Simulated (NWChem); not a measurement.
C3H4ClF; SMILES C/C=C(\F)Cl

```xyz
9

C     -0.3309     2.3937     0.0000
C     -0.7349     0.9474     0.0000
C      0.1318    -0.0599     0.0000
F      1.4592     0.1113     0.0000
Cl    -0.2961    -1.7477     0.0000
H     -0.7302     2.9099    -0.8824
H      0.7558     2.5053     0.0000
H     -0.7302     2.9099     0.8824
H     -1.7905     0.6971     0.0000
```
Atoms are numbered in this order, from 1.

All runs: NWChem. Pople sets run with spherical d functions. Structure relaxed at the B3LYP/6-31G* (spherical d) level. Total energies compare along this basis series because the functional is fixed.

| level | basis functions | energy (Ha) | highest occupied level (eV) | orbital gap (eV) | dipole (D) |
|---|---|---|---|---|---|
| PBE/STO-3G | 33 | -668.4140 | -3.60 | 5.75 | 1.79 |
| PBE/3-21G | 57 | -672.8918 | [?] | [?] | 1.88 |
| PBE/6-31G* | 82 | -676.2743 | -5.73 | 5.35 | 1.67 |
| PBE/6-31+G* | 102 | -676.2903 | -6.05 | 5.25 | 1.86 |
| PBE/6-311G** | 122 | -676.3730 | -6.01 | 5.29 | 1.79 |
| PBE/6-311++G** | 146 | -676.3806 | -6.10 | 5.21 | 1.84 |

Task: Complete the blanks.

Result: 
- PBE/3-21G, highest occupied level (eV): -5.80
- PBE/3-21G, orbital gap (eV): 5.45
